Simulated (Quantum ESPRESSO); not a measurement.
Output of a Quantum ESPRESSO run (abridged):

```
     file Ba.pbe-spn-kjpaw_psl.1.0.0.UPF: wavefunction(s)  5S 6S renormalized
     G-vector sticks info
     --------------------
     sticks:   dense  smooth     PW     G-vecs:    dense   smooth      PW
     Sum        2593    1305    363                98193    34777    5261

     bravais-lattice index     =            0
     lattice parameter (alat)  =       9.1106  a.u.
     unit-cell volume          =     727.1399 (a.u.)^3
     number of atoms/cell      =            8
     number of atomic types    =            3
     number of electrons       =        70.00
     number of Kohn-Sham states=           42
     kinetic-energy cutoff     =      50.0000  Ry
     charge density cutoff     =     400.0000  Ry
     scf convergence threshold =      1.0E-10
     mixing beta               =       0.5000
     number of iterations used =            8  plain     mixing
     Exchange-correlation= PBESOL
                           (   1   4  10   8   0   0   0)

     crystal axes: (cart. coord. in units of alat)
               a(1) = (   0.758653   0.438008   0.482280 )
               a(2) = (  -0.758653   0.438008   0.482280 )
               a(3) = (   0.000000  -0.876017   0.482280 )

     reciprocal axes: (cart. coord. in units 2 pi/alat)
               b(1) = (  0.659063  0.380510  0.691161 )
               b(2) = ( -0.659063  0.380510  0.691161 )
               b(3) = (  0.000000 -0.761020  0.691161 )

     ./Ba.pbe-spn-kjpaw_psl.1.0.0.UPF
     Pseudo is Projector augmented-wave + core cor, Zval = 10.0
     Shape of augmentation charge: PSQ
     Using radial grid of 1251 points,  7 beta functions with:
     Q(r) pseudized with 0 coefficients

     ./ni_pbe_v1.4.uspp.F.UPF
     Pseudo is Ultrasoft + core correction, Zval = 18.0
     Using radial grid of  865 points,  6 beta functions with:
     Q(r) pseudized with 10 coefficients,  rinner =    0.980   0.980   0.980
                                                       0.980   0.980

     ./f_pbe_v1.4.uspp.F.UPF
     Pseudo is Ultrasoft, Zval =  7.0
     Using radial grid of  799 points,  4 beta functions with:
     Q(r) pseudized with  8 coefficients,  rinner =    0.950   0.950   0.950

     atomic species   valence    mass     pseudopotential
     Ba               10.00   137.32700     Ba( 1.00)
     Ni               18.00    58.69340     Ni( 1.00)
     F                 7.00    18.99840     F ( 1.00)

     No symmetry found

   Cartesian axes

     site n.     atom                  positions (alat units)
         1        Ba     tau(   1) = (  -0.0118175   0.0014352   0.7383812  )
         2        Ni     tau(   2) = (  -0.0128235   0.0110155  -0.0301088  )
         3        F      tau(   3) = (   0.0145722   0.5713391   0.7543230  )
         4        F      tau(   4) = (   0.0194503  -0.5854090   0.7087986  )
         5        F      tau(   5) = (  -0.5159402  -0.2931741   0.7558046  )
         6        F      tau(   6) = (   0.4964071   0.2852131   0.6995866  )
         7        F      tau(   7) = (   0.4884291  -0.2804232   0.7432166  )
         8        F      tau(   8) = (  -0.4782768   0.2900031   0.6939415  )

     number of k points=    14  Gaussian smearing, width (Ry)=  0.0007
                       cart. coord. in units 2pi/alat
        k(    1) = (   0.0000000   0.0000000   0.0000000), wk =   0.0740741
        k(    2) = (   0.0000000  -0.2536734   0.2303870), wk =   0.1481481
        k(    3) = (  -0.2196876  -0.1268367   0.4607740), wk =   0.1481481
   [... 11 lines left out ...]

     Dense  grid:    98193 G-vectors     FFT dimensions: (  60,  60,  60)

     Smooth grid:    34777 G-vectors     FFT dimensions: (  45,  45,  45)

     Initial potential from superposition of free atoms

     starting charge      67.9830, renormalised to      70.0000

     Self-consistent Calculation

     iteration #  1     ecut=    50.00 Ry     beta= 0.50
     Davidson diagonalization with overlap
     ethr =  1.00E-02,  avg # of iterations =  6.1

     negative rho (up, down):  2.054E-02 0.000E+00

     total energy              =   -1061.61932969 Ry
     estimated scf accuracy    <       5.03862684 Ry

     iteration #  2     ecut=    50.00 Ry     beta= 0.50
     Davidson diagonalization with overlap
     ethr =  7.20E-03,  avg # of iterations =  3.0

     negative rho (up, down):  2.826E-02 0.000E+00

     total energy              =   -1062.11043998 Ry
     estimated scf accuracy    <      17.50940396 Ry

     iteration #  3     ecut=    50.00 Ry     beta= 0.50
     Davidson diagonalization with overlap
     ethr =  7.20E-03,  avg # of iterations =  2.0

     negative rho (up, down):  3.313E-02 0.000E+00

     total energy              =   -1063.89631964 Ry
     estimated scf accuracy    <       1.27025476 Ry

   [... 17 blocks of this kind left out ...]

     iteration # 21     ecut=    50.00 Ry     beta= 0.50
     Davidson diagonalization with overlap
     ethr =  5.99E-13,  avg # of iterations =  2.1

     total energy              =   -1064.01514565 Ry
     estimated scf accuracy    <          1.2E-10 Ry

     iteration # 22     ecut=    50.00 Ry     beta= 0.50
     Davidson diagonalization with overlap
     ethr =  1.71E-13,  avg # of iterations =  2.0

     End of self-consistent calculation

          k = 0.0000 0.0000 0.0000 (  4341 PWs)   bands (ev):

  -100.5134 -60.9578 -60.8557 -60.8297 -20.0824 -18.1625 -17.7730 -17.3099
   -16.8206 -16.4228 -16.1202  -5.2176  -5.2015  -5.1195  -1.7636  -1.5099
    -1.3161  -0.6891  -0.6441  -0.3414   0.6189   0.7600   0.8464   1.5840
     1.9526   2.1166   2.3787   2.5192   2.7221   3.0411   3.1087   3.4078
     3.4204   3.5594   3.6537   4.9755   5.3954  11.5058  13.0189  13.1035
    13.4552  13.6380

          k = 0.0000-0.2537 0.2304 (  4351 PWs)   bands (ev):

  -100.5134 -60.9578 -60.8557 -60.8297 -20.0284 -18.2054 -17.7730 -17.3516
   -16.8200 -16.4243 -16.1181  -5.3073  -5.2206  -5.1229  -1.5884  -1.2782
    -1.0252  -0.6342  -0.5449  -0.1552   0.4300   0.4632   0.6307   1.5884
     1.8742   1.9947   2.1907   2.3628   2.6549   3.0056   3.1431   3.2325
     3.5636   3.5841   3.7092   5.1823   5.6322  12.4496  12.8434  12.9444
    13.3784  13.4839

   [... 12 blocks of this kind left out ...]

     the Fermi energy is     4.1341 ev

!    total energy              =   -1064.01514565 Ry
     estimated scf accuracy    <          8.7E-11 Ry
     smearing contrib. (-TS)   =      -0.00000000 Ry
     internal energy E=F+TS    =   -1064.01514565 Ry

     The total energy is F=E-TS. E is the sum of the following terms:
     one-electron contribution =    -529.76410739 Ry
     hartree contribution      =     300.30867789 Ry
     xc contribution           =    -110.16605641 Ry
     ewald contribution        =    -355.62205895 Ry
     one-center paw contrib.   =    -368.77160079 Ry

     convergence has been achieved in  22 iterations

     Forces acting on atoms (cartesian axes, Ry/au):

     atom    1 type  1   force =     0.00267021   -0.00114100   -0.03497198
     atom    2 type  2   force =     0.00416167   -0.12186048    0.29245849
     atom    3 type  3   force =    -0.01616859    0.00151424   -0.03768837
     atom    4 type  3   force =    -0.02354672    0.00362638   -0.02456403
     atom    5 type  3   force =     0.09981675    0.06484939   -0.10507080
     atom    6 type  3   force =     0.01481589    0.01607309   -0.02330893
     atom    7 type  3   force =    -0.03440194    0.01996875   -0.04137289
     atom    8 type  3   force =    -0.04734728    0.01696964   -0.02548150

     Total force =     0.370390     Total SCF correction =     0.000011

          total   stress  (Ry/bohr**3)                   (kbar)     P=       22.91
   0.00023003   0.00014986  -0.00022496           33.84       22.04      -33.09
   0.00014986   0.00009402  -0.00007125           22.04       13.83      -10.48
  -0.00022496  -0.00007125   0.00014318          -33.09      -10.48       21.06

   JOB DONE.
```

Problem. Reconstruct the input of this run.

Solution. Other spellings and defaults could give the same log, and not every line can be read from it. The input that was run (DFT, PBEsol, plane waves, SSSP 1.1.2 efficiency (PBE) pseudopotentials):

```fortran
&CONTROL
   calculation = 'scf',
   prefix = 'pwscf',
   outdir = './tmp',
   pseudo_dir = './',
   tprnfor = .true.,
   tstress = .true.,
/
&SYSTEM
   ibrav = 0,
   nat = 8,
   ntyp = 3,
   ecutwfc = 50,
   ecutrho = 400,
   occupations = 'smearing',
   smearing = 'gaussian',
   degauss = 0.000734986,
   input_dft = 'pbesol',
/
&ELECTRONS
   conv_thr = 1e-10,
   mixing_beta = 0.5,
/
ATOMIC_SPECIES
Ba   137.3270  Ba.pbe-spn-kjpaw_psl.1.0.0.UPF
Ni    58.6934  ni_pbe_v1.4.uspp.F.UPF
F     18.9984  f_pbe_v1.4.uspp.F.UPF
ATOMIC_POSITIONS {angstrom}
Ba   -0.0569738121    0.0069195087    3.5598274508
Ni   -0.0618237367    0.0531069964   -0.1451580532
F     0.0702544125    2.7544964860    3.6366847221
F     0.0937725233   -2.8223293105    3.4172061177
F    -2.4874114594   -1.4134286680    3.6438275307
F     2.3932402621    1.3750476357    3.3727937523
F     2.3547773612   -1.3519551546    3.5831392342
F    -2.3058318932    1.3981411179    3.3455780705
K_POINTS {automatic}
3 3 3  0 0 0
CELL_PARAMETERS {angstrom}
   3.6575600000     2.1116930000     2.3251330000
  -3.6575600000     2.1116930000     2.3251330000
   0.0000000000    -4.2233870000     2.3251330000
```

The starting cell comes from a database of computed structures (which also holds hypothetical and non-ambient phases and stackings), without a prior relaxation at this level. Its atoms were displaced at random from the sites of space group no. 166. Forces in this geometry exceed 1 eV/Å.
